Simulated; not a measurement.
**How LaYO2F2 (model structure) absorbs and reflects light**

What colour and refractive index does LaYO2F2 (model structure) have at this level of theory? The structure is a model built here, which may or may not match a known phase. It was built so: 1 of the 2 La atoms of the cell replaced by Y in the P4/nmm structure of LaOF.

Calculated with an electronic-structure code; DFT, PBE, plane-wave PAW, default files, scalar-relativistic, independent-particle optical response without local fields.

## Step 1: Set-up

Symmetry: P4mm, No. 99, tetragonal system. The conventional cell has a = 3.996 Å, b = 3.996 Å, c = 5.716 Å, α = 90.00°, β = 90.00°, γ = 90.00°. La has 4 F at 2.37 Å and 4 O at 2.55 Å nearest. Nearest to Y lie 4 F at 2.37 Å and 4 O at 2.55 Å. F has 2 La at 2.37 Å and 2 Y at 2.37 Å nearest. O has 2 Y at 2.55 Å and 2 La at 2.55 Å nearest. 1 of the 2 La atoms of the cell replaced by Y in the P4/nmm structure of LaOF. Farther neighbours and most contacts between anions are not listed.

Structure file:

```cif
data_structure
_symmetry_space_group_name_H-M 'P 1'
_symmetry_Int_Tables_number 1
_cell_length_a 3.9962
_cell_length_b 3.9962
_cell_length_c 5.7163
_cell_angle_alpha 90.000
_cell_angle_beta 90.000
_cell_angle_gamma 90.000
_cell_volume 91.29
loop_
_atom_site_label
_atom_site_type_symbol
_atom_site_fract_x
_atom_site_fract_y
_atom_site_fract_z
_atom_site_occupancy
La1 La 0.00000 0.50000 0.77800 1
Y2 Y 0.50000 0.00000 0.22200 1
F3 F 0.50000 0.50000 0.00000 1
F4 F 0.00000 0.00000 0.00000 1
O5 O 0.50000 0.50000 0.50000 1
O6 O 0.00000 0.00000 0.50000 1
```

## Step 2: Relaxation

Spectra hang on bond lengths, so the cell is first brought to its minimum.

This step: DFT, PBE, plane-wave PAW, default files, scalar-relativistic, relaxation.

File input.yaml:

```yaml
crystal:
  lattice:
    - [3.99616318, 0.0, 0.0]
    - [0.0, 3.99616318, 0.0]
    - [0.0, 0.0, 5.71634]
  atoms:
    - { symbol: La, position: [0.0, 0.5, 0.778] }
    - { symbol: "Y", position: [0.5, 0.0, 0.222] }
    - { symbol: F, position: [0.5, 0.5, 0.0] }
    - { symbol: F, position: [0.0, 0.0, 0.0] }
    - { symbol: O, position: [0.5, 0.5, 0.5] }
    - { symbol: O, position: [0.0, 0.0, 0.5] }
kpoints:
  mp_grid: { grid: [6, 6, 4] }
scf:
  occupations: { method: fermi_dirac, width: 0.05 }
hamiltonian:
  xc: pbe
  pseudopotentials: { kind: paw }
output:
  forces: true
  stress: true
relax:
  f_tol: 0.02
  max_steps: 50
  cell: {}
```

Started as:

```
$ dft run input.yaml --threads 2 --pin off --max-ram 5120MiB --backend cpu --events-out ev --progress --plain --runs-dir out
```

Numbers of over 12 decimals in the logs are rounded to 6 here.

Output:

```text
Engine: dft, x86_64-unknown-linux-gnu
Pseudopotentials: kind: paw
Pseudopotential: La, paw, valence charge 11, recommended cutoff 420 eV (normal), La.paw
Pseudopotential: Y, paw, valence charge 11, recommended cutoff 420 eV (normal), Y.paw
Pseudopotential: F, paw, valence charge 7, recommended cutoff 420 eV (normal), F.paw
Pseudopotential: O, paw, valence charge 6, recommended cutoff 420 eV (normal), O.paw
Functional definition: PBE
  parameter kappa = 0.804
  parameter beta = 0.066725
  exchange = pbe_x(kappa = kappa, mu = beta*pi^2/3)
  correlation = pbe_c(beta = beta)
Crystal: 6 atoms, lattice volume = 91.286 Å³
Basis set: ecut = 420 eV, 1819 PW (Γ), exchange–correlation on 54×54×80 points (8 copies of the dense FFT grid, shifted against one another)
Bands: 30, of which v1, the nominal top of the filled ones, is band 24 counted from 1 (23 counted from 0)
Symmetry: 8 space group operations
Space group: P4mm (ITA 99), of the structure as read, at distance tolerance 4.5e-5 Å
k-points: 30 of 144 (time reversal used)
Non-local potential: La, projectors of the file, l = 0: 3, l = 1: 2, l = 2: 2, l = 3: 3
Non-local potential: Y, projectors of the file, l = 0: 3, l = 1: 2, l = 2: 2, l = 3: 1
Non-local potential: F, projectors of the file, l = 0: 2, l = 1: 2, l = 2: 1
Non-local potential: O, projectors of the file, l = 0: 2, l = 1: 2, l = 2: 1
PAW form: soft (Blöchl's): semilocal exchange-correlation on the pseudo side does not see the compensation charge
PAW one-centre angular grid: La, 590 points (default); XC on 64 Gauss nodes
PAW one-centre angular grid: Y, 590 points (default); XC on 64 Gauss nodes
PAW one-centre angular grid: F, 110 points (default); XC on 64 Gauss nodes
PAW one-centre angular grid: O, 110 points (default); XC on 64 Gauss nodes
Initial density: superposition of atomic densities (neutral atoms: chi_scale 0, normalization atom), corrected by the library's trained network
Initial wavefunctions: pseudopotential atomic-orbital guess
Functional: x = pbe(κ = 0.804, μ = 0.219515), c = pbe(β = 0.066725)
SCF iter   1: F=—  HF=-12859.406491 eV  |F-HF|=—  |Δ(HF+E_count)|=         —  Δρ=6.26e-3  dr2=6.52e-2  ethr=1.77e-3  ⟨swp⟩=4.8  Hψ=3509  notcnv=0
preconditioner: auto → Resta (q_TF=auto, 2.451 Å⁻¹)  ε∞=4.5  [insulator: Δε(μ)=1.843 eV  Ē_g=13.159 eV  σ=0.050 eV  W_gap=1.00  n_scr=20 (ndim 8)  ℏωp=24.6 eV  f_vac=0.056  D(μ)=0.00/eV (n_scr^D=0)  ε∞_Penn≈4.5]
SCF iter   2: F=—  HF=-12859.398343 eV  |F-HF|=—  |Δ(HF+E_count)|=   8.15e-3  Δρ=4.48e-3  dr2=1.20e-2  ethr=1.36e-4  ⟨swp⟩=2.7  Hψ=1898  notcnv=0  defer=22
SCF iter   3: F=—  HF=-12859.396558 eV  |F-HF|=—  |Δ(HF+E_count)|=   1.79e-3  Δρ=1.42e-3  dr2=4.03e-3  ethr=2.49e-5  ⟨swp⟩=2.0  Hψ=1429  notcnv=0  defer=23
SCF iter   4: F=—  HF=-12859.396190 eV  |F-HF|=—  |Δ(HF+E_count)|=   3.67e-4  Δρ=8.52e-4  dr2=8.49e-4  ethr=8.39e-6  ⟨swp⟩=2.6  Hψ=1476  notcnv=0  defer=23
SCF iter   5: F=—  HF=-12859.396060 eV  |F-HF|=—  |Δ(HF+E_count)|=   1.31e-4  Δρ=2.00e-4  dr2=5.55e-5  ethr=1.77e-6  ⟨swp⟩=2.1  Hψ=1331  notcnv=0  defer=23
SCF iter   6: F=—  HF=-12859.396053 eV  |F-HF|=—  |Δ(HF+E_count)|=   7.03e-6  Δρ=5.84e-5  dr2=3.52e-6  ethr=1.16e-7  ⟨swp⟩=2.1  Hψ=1490  notcnv=0  defer=24
SCF iter   7: F=—  HF=-12859.396058 eV  |F-HF|=—  |Δ(HF+E_count)|=   4.99e-6  Δρ=1.20e-5  dr2=1.64e-7  ethr=7.32e-9  ⟨swp⟩=2.0  Hψ=1499  notcnv=0  defer=24
SCF iter   8: F=-12859.396058 eV  HF=-12859.396058 eV  |F-HF|=1.53e-8  |Δ(HF+E_count)|=   3.33e-7  Δρ=2.84e-6  dr2=1.14e-8  ethr=2.08e-10  ⟨swp⟩=4.6  Hψ=3216  notcnv=0
SCF 1 converged in 8 iterations: F = -12859.396058 eV  dr2 = 1.14e-8
  greatest PAW one-centre occupation: 0.993 electrons in one spin orbital (limit 2), on the Y atom at site 1 (counted from 0), in its partial waves of l = 0
relax step   1: F+E_penalty+E_count = -12859.39605795 eV  Δ(F+E_penalty+E_count) = +0.000e0 eV  max|allowed force component| = 8.822e0 eV/Å  Δτ_max = 0.0000 Å  P = -1.662 GPa  Ω = 91.286 Å³  (8 SCF iters, dr2 threshold 1.00e-7 eV, accepted)
Crystal: 6 atoms, lattice volume = 90.547 Å³
Basis set: ecut = 420 eV, 1787 PW (Γ), exchange–correlation on 54×54×80 points (8 copies of the dense FFT grid, shifted against one another)
Initial density: handed on by an earlier stage of this run
Initial wavefunctions: those handed on with the density
iter 1 solved again at ethr=1.03e-3 eV; its pass at ethr=3.10e-3 eV (dr2=4.96e-1 eV) is discarded
SCF iter   1: F=—  HF=-12862.029704 eV  |F-HF|=—  |Δ(HF+E_count)|=         —  Δρ=2.29e-2  dr2=4.96e-1  ethr=1.03e-3  ⟨swp⟩=1.0  Hψ=5985  notcnv=0
preconditioner: auto → Resta (q_TF=auto, 2.454 Å⁻¹)  ε∞=4.0  [insulator: Δε(μ)=3.948 eV  Ē_g=14.843 eV  σ=0.050 eV  W_gap=1.00  n_scr=20 (ndim 8)  ℏωp=25.9 eV  f_vac=0.066  D(μ)=0.00/eV (n_scr^D=0)  ε∞_Penn≈4.0]
SCF iter   2: F=—  HF=-12861.942684 eV  |F-HF|=—  |Δ(HF+E_count)|=   8.70e-2  Δρ=1.08e-2  dr2=7.66e-2  ethr=1.03e-3  ⟨swp⟩=2.9  Hψ=1605  notcnv=0
SCF iter   3: F=—  HF=-12861.931631 eV  |F-HF|=—  |Δ(HF+E_count)|=   1.11e-2  Δρ=4.97e-3  dr2=2.18e-2  ethr=1.59e-4  ⟨swp⟩=2.9  Hψ=1714  notcnv=0  defer=42
SCF iter   4: F=—  HF=-12861.930869 eV  |F-HF|=—  |Δ(HF+E_count)|=   7.61e-4  Δρ=1.13e-3  dr2=7.26e-4  ethr=4.54e-5  ⟨swp⟩=2.5  Hψ=1615  notcnv=0  defer=42
SCF iter   5: F=—  HF=-12861.931454 eV  |F-HF|=—  |Δ(HF+E_count)|=   5.85e-4  Δρ=5.94e-4  dr2=2.01e-4  ethr=1.51e-6  ⟨swp⟩=2.0  Hψ=1465  notcnv=0  defer=42
SCF iter   6: F=—  HF=-12861.931429 eV  |F-HF|=—  |Δ(HF+E_count)|=   2.54e-5  Δρ=1.32e-4  dr2=1.50e-5  ethr=4.19e-7  ⟨swp⟩=2.0  Hψ=1387  notcnv=0  defer=42
SCF iter   7: F=—  HF=-12861.931453 eV  |F-HF|=—  |Δ(HF+E_count)|=   2.43e-5  Δρ=3.39e-5  dr2=1.34e-6  ethr=3.13e-8  ⟨swp⟩=2.0  Hψ=1522  notcnv=0  defer=42
SCF iter   8: F=-12861.931455 eV  HF=-12861.931455 eV  |F-HF|=1.75e-7  |Δ(HF+E_count)|=   1.60e-6  Δρ=7.57e-6  dr2=6.70e-8  ethr=1.25e-9  ⟨swp⟩=4.5  Hψ=3217  notcnv=0
SCF 2 converged in 8 iterations: F = -12861.931455 eV  dr2 = 6.70e-8
relax step   2: F+E_penalty+E_count = -12861.93145484 eV  Δ(F+E_penalty+E_count) = -2.535e0 eV  max|allowed force component| = 4.517e0 eV/Å  Δτ_max = 0.1950 Å  P = -3.090 GPa  Ω = 90.547 Å³  energy of the carried Pulay correction = +2.311e-3 eV  (8 SCF iters, dr2 threshold 6.00e-7 eV, accepted)
Crystal: 6 atoms, lattice volume = 88.492 Å³
Basis set: ecut = 420 eV, 1755 PW (Γ), exchange–correlation on 54×54×80 points (8 copies of the dense FFT grid, shifted against one another)
iter 1 solved again at ethr=9.50e-4 eV; its pass at ethr=3.10e-3 eV (dr2=4.56e-1 eV) is discarded
SCF iter   1: F=—  HF=-12862.931951 eV  |F-HF|=—  |Δ(HF+E_count)|=         —  Δρ=2.38e-2  dr2=4.61e-1  ethr=9.50e-4  ⟨swp⟩=1.0  Hψ=5878  notcnv=0
preconditioner: auto → Resta (q_TF=auto, 2.464 Å⁻¹)  ε∞=4.1  [insulator: Δε(μ)=4.959 eV  Ē_g=14.832 eV  σ=0.050 eV  W_gap=1.00  n_scr=20 (ndim 8)  ℏωp=26.2 eV  f_vac=0.071  D(μ)=0.00/eV (n_scr^D=0)  ε∞_Penn≈4.1]
SCF iter   2: F=—  HF=-12862.847199 eV  |F-HF|=—  |Δ(HF+E_count)|=   8.48e-2  Δρ=1.02e-2  dr2=6.59e-2  ethr=9.50e-4  ⟨swp⟩=2.7  Hψ=1592  notcnv=0
SCF iter   3: F=—  HF=-12862.839635 eV  |F-HF|=—  |Δ(HF+E_count)|=   7.56e-3  Δρ=4.96e-3  dr2=1.87e-2  ethr=1.37e-4  ⟨swp⟩=3.1  Hψ=1682  notcnv=0  defer=43
SCF iter   4: F=—  HF=-12862.840680 eV  |F-HF|=—  |Δ(HF+E_count)|=   1.04e-3  Δρ=9.95e-4  dr2=5.71e-4  ethr=3.89e-5  ⟨swp⟩=2.3  Hψ=1579  notcnv=0  defer=43
SCF iter   5: F=—  HF=-12862.841477 eV  |F-HF|=—  |Δ(HF+E_count)|=   7.97e-4  Δρ=4.25e-4  dr2=1.03e-4  ethr=1.19e-6  ⟨swp⟩=2.0  Hψ=1497  notcnv=0  defer=43
SCF iter   6: F=—  HF=-12862.841492 eV  |F-HF|=—  |Δ(HF+E_count)|=   1.48e-5  Δρ=1.43e-4  dr2=1.44e-5  ethr=2.15e-7  ⟨swp⟩=2.0  Hψ=1451  notcnv=0  defer=43
SCF iter   7: F=—  HF=-12862.841512 eV  |F-HF|=—  |Δ(HF+E_count)|=   2.02e-5  Δρ=3.04e-5  dr2=1.09e-6  ethr=3.00e-8  ⟨swp⟩=2.1  Hψ=1396  notcnv=0  defer=43
SCF iter   8: F=-12862.841515 eV  HF=-12862.841515 eV  |F-HF|=1.22e-7  |Δ(HF+E_count)|=   2.33e-6  Δρ=6.02e-6  dr2=5.16e-8  ethr=1.25e-9  ⟨swp⟩=4.0  Hψ=3162  notcnv=0
SCF 3 converged in 8 iterations: F = -12862.841515 eV  dr2 = 5.16e-8
relax step   3: F+E_penalty+E_count = -12862.84151479 eV  Δ(F+E_penalty+E_count) = -9.101e-1 eV  max|allowed force component| = 4.257e-1 eV/Å  Δτ_max = 0.1948 Å  P = +2.604 GPa  Ω = 88.492 Å³  energy of the carried Pulay correction = +8.836e-3 eV  (8 SCF iters, dr2 threshold 6.00e-7 eV, accepted)
[... from here on, the SCF cycles and remarks between the steps are left out ...]
relax step   4: F+E_penalty+E_count = -12862.86415773 eV  Δ(F+E_penalty+E_count) = -2.264e-2 eV  max|allowed force component| = 2.631e-1 eV/Å  Δτ_max = 0.0162 Å  P = +0.510 GPa  Ω = 89.639 Å³  energy of the carried Pulay correction = +5.175e-3 eV  (7 SCF iters, dr2 threshold 6.00e-7 eV, accepted)
relax step   5: F+E_penalty+E_count = -12862.86571850 eV  Δ(F+E_penalty+E_count) = -1.561e-3 eV  max|allowed force component| = 1.218e-1 eV/Å  Δτ_max = 0.0123 Å  P = +0.090 GPa  Ω = 90.094 Å³  energy of the carried Pulay correction = +3.737e-3 eV  (6 SCF iters, dr2 threshold 6.00e-7 eV, accepted)
relax step   6: F+E_penalty+E_count = -12862.86646574 eV  Δ(F+E_penalty+E_count) = -7.472e-4 eV  max|allowed force component| = 8.444e-2 eV/Å  Δτ_max = 0.0057 Å  P = -0.040 GPa  Ω = 90.192 Å³  energy of the carried Pulay correction = +3.426e-3 eV  (5 SCF iters, dr2 threshold 6.00e-7 eV, accepted)
relax step   7: F+E_penalty+E_count = -12862.86713667 eV  Δ(F+E_penalty+E_count) = -6.709e-4 eV  max|allowed force component| = 2.160e-2 eV/Å  Δτ_max = 0.0069 Å  P = -0.050 GPa  Ω = 90.209 Å³  energy of the carried Pulay correction = +3.375e-3 eV  (5 SCF iters, dr2 threshold 4.46e-7 eV, accepted)
relax step   8: F+E_penalty+E_count = -12862.86729244 eV  Δ(F+E_penalty+E_count) = -1.558e-4 eV  max|allowed force component| = 1.919e-3 eV/Å  Δτ_max = 0.0015 Å  P = -0.009 GPa  Ω = 90.171 Å³  energy of the carried Pulay correction = +3.494e-3 eV  (5 SCF iters, dr2 threshold 2.92e-8 eV, accepted)
relax step   9: F+E_penalty+E_count = -12862.86390573 eV  Δ(F+E_penalty+E_count) = +3.387e-3 eV  max|allowed force component| = 1.853e-3 eV/Å  Δτ_max = 0.0000 Å  P = -0.077 GPa  Ω = 90.171 Å³  stress off target by 7.77e-2 GPa  SCF on the basis re-selected at this cell (its energy is not comparable with the rows above)  (6 SCF iters)
relax step  10: F+E_penalty+E_count = -12862.86410406 eV  Δ(F+E_penalty+E_count) = -1.983e-4 eV  max|allowed force component| = 8.422e-4 eV/Å  Δτ_max = 0.0003 Å  P = -0.003 GPa  Ω = 90.113 Å³  energy of the carried Pulay correction = +1.841e-4 eV  (6 SCF iters, dr2 threshold 1.51e-8 eV, accepted)
iter 1 solved again at ethr=2.76e-7 eV; its pass at ethr=3.10e-3 eV (dr2=1.32e-4 eV) is discarded
SCF iter   1: F=—  HF=-12862.863850 eV  |F-HF|=—  |Δ(HF+E_count)|=         —  Δρ=5.60e-6  dr2=7.15e-9  ethr=2.76e-7  ⟨swp⟩=3.5  Hψ=6029  notcnv=0
eigensolver tolerance schedule: the retry pair's looser diagonalisation over-reported the residual by 18522.28 of it (diagonalisation noise at an unbounded share of the residual, at the tolerance the schedule requests for it); recorded, not acted on — ethr = c·dr2/N_el stays at c = 1.0e-1
preconditioner: auto → Resta (q_TF=auto, 2.456 Å⁻¹)  ε∞=4.2  [insulator: Δε(μ)=4.462 eV  Ē_g=14.610 eV  σ=0.050 eV  W_gap=1.00  n_scr=20 (ndim 8)  ℏωp=25.9 eV  f_vac=0.075  D(μ)=0.00/eV (n_scr^D=0)  ε∞_Penn≈4.2]
SCF iter   2: F=—  HF=-12862.863946 eV  |F-HF|=—  |Δ(HF+E_count)|=   9.62e-5  Δρ=3.15e-6  dr2=3.21e-9  ethr=1.49e-11  ⟨swp⟩=3.4  Hψ=2345  notcnv=0
SCF iter   3: F=—  HF=-12862.863946 eV  |F-HF|=—  |Δ(HF+E_count)|=   4.11e-9  Δρ=1.60e-6  dr2=7.00e-10  ethr=6.69e-12  ⟨swp⟩=2.0  Hψ=1140  notcnv=0
SCF iter   4: F=—  HF=-12862.863946 eV  |F-HF|=—  |Δ(HF+E_count)|=   2.16e-9  Δρ=3.68e-7  dr2=9.61e-11  ethr=1.46e-12  ⟨swp⟩=2.0  Hψ=1557  notcnv=0
SCF iter   5: F=-12862.863946 eV  HF=-12862.863946 eV  |F-HF|=6.73e-11  |Δ(HF+E_count)|=  1.22e-10  Δρ=2.13e-7  dr2=3.16e-11  ethr=1.00e-12  ⟨swp⟩=4.1  Hψ=3117  notcnv=0
SCF 11 converged in 5 iterations: F = -12862.863946 eV  dr2 = 3.16e-11
relax step  11: F+E_penalty+E_count = -12862.86394584 eV  Δ(F+E_penalty+E_count) = +1.582e-4 eV  max|allowed force component| = 8.098e-4 eV/Å  Δτ_max = 0.0000 Å  P = -0.005 GPa  Ω = 90.113 Å³  stress off target by 5.06e-3 GPa  SCF on the basis re-selected at this cell (its energy is not comparable with the rows above)  (5 SCF iters)
basis re-selected at this cell: Δ(F+E_penalty+E_count) = +1.582e-4 eV, ΔP = -0.002 GPa vs the last step (what re-selecting the basis moved, of the pressure what is left beyond the Pulay correction that the steps carried, after the strain that the cell walked since its last selection, with what the two solves' SCF thresholds leave and, on support functions, any second-order correction that the steps lacked; it is no m [...]
SCF converged after 5 iterations
Free energy (F): -12862.863946 eV
Harris-Foulkes:  -12862.863946 eV  (|F-HF|=6.73e-11)
Internal energy: -12862.863946 eV  (E = F + TS)
E sigma→0 (E₀):  -12862.863946 eV
Fermi energy:    10.197462 eV
--- Per-component energies (eV) ---
  E_band       = -165.885864
  E_kinetic    = 1263.793533
  E_local      = -2681.261340  (includes V_loc(G=0)·N_el)
  E_nonlocal   = 388.267460
  E_hartree    = 964.430952
  E_xc         = -623.852992
  E_vxc        = -744.623267  (∫ρ·V_xc dr)
  E_paw        = -8959.401042  (= ΣΔE_a)
  E_vpaw       = -320.933113  (= ΣTr[D̂ρ^β])
  E_aug_tail   = 0.009016  (compensation charges beyond the density's cutoff)
  E_ewald      = -3214.849532
  E_smearing   = -0.000000  (= −TS)
  E_closure    = 0.000000  (closes the sum)
  Σ components = -12862.863946   (vs F -12862.863946, Δ=0.00e0)
--- Forces (eV/Å), atoms counted from 1 ---
  atom   1  La    -0.00000000    -0.00000000    -0.00068644
  atom   2  Y      0.00000000    -0.00000000     0.00080966
  atom   3  F      0.00000000    -0.00000000     0.00027326
  atom   4  F      0.00000000    -0.00000000     0.00027326
  atom   5  O      0.00000000    -0.00000000    -0.00033532
  atom   6  O     -0.00000000     0.00000000    -0.00033532
  max |Σ_I F_I| component: 9.09e-7 eV/Å
--- Stress (GPa, compression-positive) ---
       -0.005040       0.000000      -0.000000
        0.000000      -0.005040       0.000000
       -0.000000       0.000000      -0.005058
  P = ⅓ Tr σ = -0.0050 GPa (-0.050 kbar)
--- Relaxed structure (9 steps of the walk, 9 accepted, 2 SCFs on fresh bases) ---
  F+E_penalty+E_count = -12862.86394584 eV   max|allowed force component| = 8.098e-4 eV/Å   (the final SCF, on the basis selected at the relaxed cell)
  cell:  # Å, volume = 90.1132 Å³
    - [3.973438, 0.0, 0]
    - [0.0, 3.973438, 0.0]
    - [0, 0.0, 5.707625]
  atoms:
    - { symbol: La, position: [0, 0.5, 0.714228] }
    - { symbol: Y, position: [0.5, 0.0, 0.290863] }
    - { symbol: F, position: [0.5, 0.5, 0.010556] }
    - { symbol: F, position: [0, 0.0, 0.010556] }
    - { symbol: O, position: [0.5, 0.5, 0.486898] }
    - { symbol: O, position: [0, 0.0, 0.486898] }
```

Elapsed: 12 s, on 2 threads of AMD EPYC 9R45, shared host; peak memory 0.47 GiB; 24 s of CPU time.

Step by step:

```
step  energy less that of the first step (eV)  largest force component (eV/Å)  pressure (GPa)  volume (Å³)
   1                                   0.0000                          8.8224           -1.66        91.29
   2                                  -2.5354                          4.5171           -3.09        90.55
   3                                  -3.4455                          0.4257            2.60        88.49
   4                                  -3.4681                          0.2631            0.51        89.64
   5                                  -3.4697                          0.1218            0.09        90.09
   6                                  -3.4704                          0.0844           -0.04        90.19
   7                                  -3.4711                          0.0216           -0.05        90.21
   8                                  -3.4712                          0.0019           -0.01        90.17
  9*                                  -3.4678                          0.0019           -0.08        90.17
  10                                  -3.4680                          0.0008            0.00        90.11
 11*                                  -3.4679                          0.0008           -0.01        90.11
```

Relaxation steps marked * repeat the geometry before them on a plane-wave basis chosen anew for their cell, so energy and pressure can jump there.

The run keeps the 8 symmetry operations that it works with, so distortions that break them were not tested.

```
conventional cell, symmetrised  before  after  change
                         a (Å)   3.996  3.973  -0.6 %
                         b (Å)   3.996  3.973  -0.6 %
                         c (Å)   5.716  5.708  -0.2 %
              volume (Å³/atom)   15.21  15.02  -1.3 %
```

The atoms that moved most (Å, as changes of fractional coordinates times the final cell):

```
atom     dx     dy      dz  length
  Y2  0.000  0.000   0.393   0.393
 La1  0.000  0.000  -0.364   0.364
  O6  0.000  0.000  -0.075   0.075
  O5  0.000  0.000  -0.075   0.075
  F4  0.000  0.000   0.060   0.060
  F3  0.000  0.000   0.060   0.060
```

The relaxation ends with a largest force component of 8.1e-4 eV/Å and a pressure of -0.01 GPa.

[end of part 1 of 3]

[Logs are printed without paths, hosts, clocks, repeated set-up lines and the standing remarks that a program may print on its own settings, such as how far it seeks lower states.]

[Hosts, paths, dates, database ids (printed as entryN), source tags and the programs' standing remarks are cut or masked in the printed files.]
